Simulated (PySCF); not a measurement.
Gas-phase reaction: ethylsilane + (CH₃)₂Si + Si₂H₆ = 4 CH₃SiH₂

Method: PySCF energies plus ideal-gas RRHO corrections (1 bar). † marks an energy on the PBE0/def2-TZVP geometry and frequencies; other levels use their own. 6-31G* has spherical d functions here. Open shells (unrestricted): CH₃SiH₂ (multiplicity 2); the rest are closed-shell singlets. B3LYP is the form with VWN-RPA correlation. No R ln 2 is added for the mirror-image form of (CH₃)₂Si. (CH₃)₂Si, CH₃SiH₂: computed as isolated molecules; such fragments, hydroxides, amides, oligomers or adducts are transient or little studied in the gas. The harmonic model lacks anharmonicity and excited electronic states, which grow with temperature; levels with a mode under 35 cm⁻¹ are left out. Internal rotation in ethylsilane, (CH₃)₂Si, Si₂H₆, CH₃SiH₂ is treated as a harmonic vibration of one conformer, which makes the entropy rough.

ΔH° and ΔS° at 298 K: B3LYP/def2-TZVP† 349 kJ, 203 J/K; HF/6-31G* 238 kJ, 198 J/K; HF/def2-TZVP† 221 kJ, 203 J/K; PBE0/def2-QZVP† 337 kJ, 203 J/K; ωB97X-V/def2-TZVP† 393 kJ, 203 J/K.

With the heat capacities included, give log10 K (1 bar) at 600, 800, 1000, 1800, 2500 K from B3LYP/def2-TZVP†, HF/6-31G*, HF/def2-TZVP†, PBE0/def2-QZVP†, ωB97X-V/def2-TZVP†.


```tsv
T (K)	B3LYP/def2-TZVP†	HF/6-31G*	HF/def2-TZVP†	PBE0/def2-QZVP†	ωB97X-V/def2-TZVP†
600	-19.8	-10.3	-8.7	-18.8	-23.6
800	-12.3	-5.2	-3.9	-11.5	-15.1
1000	-7.8	-2.2	-1.1	-7.2	-10.1
1800	0.0	3.1	3.8	0.4	-1.2
2500	2.7	4.9	5.3	2.9	1.8
```
